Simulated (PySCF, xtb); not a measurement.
C4H11O2Si, SMILES [CH2][Si](C)(OC)OC, multiplicity 2. One conformer was computed; it need not be the lowest.

Harmonic wavenumbers (cm⁻¹) from GFN2-xTB (xtb) at its own minimum, in rising order: 60, 70, 86, 92, 97, 117, 128, 152, 177, 219, 256, 288, 351, 520, 637, 698, 758, 769, 778, 850, 874, 1129, 1132, 1135, 1140, 1151, 1154, 1357, 1398, 1409, 1416, 1478, 1481, 1482, 1487, 1489, 1493, 2943, 2948, 2956, 2971, 2984, 2985, 3045, 3046, 3071, 3093, 3132.

Question: What does B3LYP-D3(BJ)/def2-SVP run with PySCF give at its own minimum? (An estimate is asked for; the answer gives what the named calculation found.)

Answer: 57, 72, 91, 92, 109, 127, 134, 163, 205, 231, 279, 330, 373, 584, 621, 676, 734, 743, 804, 851, 855, 1147, 1158, 1178, 1181, 1210, 1216, 1276, 1376, 1430, 1431, 1470, 1474, 1476, 1478, 1479, 1483, 2978, 2990, 3032, 3039, 3063, 3091, 3100, 3116, 3121, 3130, 3212. Paired by order, the mean absolute difference is 32 cm⁻¹ and the zero-point energies are 89.3 and 90.7 kcal/mol.
